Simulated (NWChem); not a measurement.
C$_{3}$H$_{4}$ClF; SMILES C(=C\C)(/Cl)F

```xyz
9

C     -0.3309     2.3937     0.0000
C     -0.7349     0.9474     0.0000
C      0.1318    -0.0599     0.0000
F      1.4592     0.1113     0.0000
Cl    -0.2961    -1.7477     0.0000
H     -0.7302     2.9099    -0.8824
H      0.7558     2.5053     0.0000
H     -0.7302     2.9099     0.8824
H     -1.7905     0.6971     0.0000
```
Atoms are numbered in this order, from 1.

Program: NWChem. Medium grid unless said otherwise, to which SCAN and Minnesota functionals are sensitive. Coordinates come from a B3LYP/6-31G* (spherical d) optimisation. Total energies of different functionals are on different scales.

| level | energy (Ha) | highest occupied level (eV) | orbital gap (eV) | dipole (D) |
|---|---|---|---|---|
| PBE/def2-SVP | -675.9969 | -5.84 | 5.29 | 1.49 |
| B3LYP/def2-SVP | -676.4474 | -6.85 | 7.08 | 1.61 |
| Hartree-Fock/def2-SVP | -674.5243 | -9.94 | 14.38 | 2.04 |
| PBE0/def2-SVP | -676.0472 | -7.15 | 7.55 | 1.70 |
| TPSSh/def2-SVP | -676.4575 | -6.47 | 6.39 | 1.68 |
| r2SCAN/def2-SVP | -676.2892 | -6.17 | 5.73 | 1.68 |
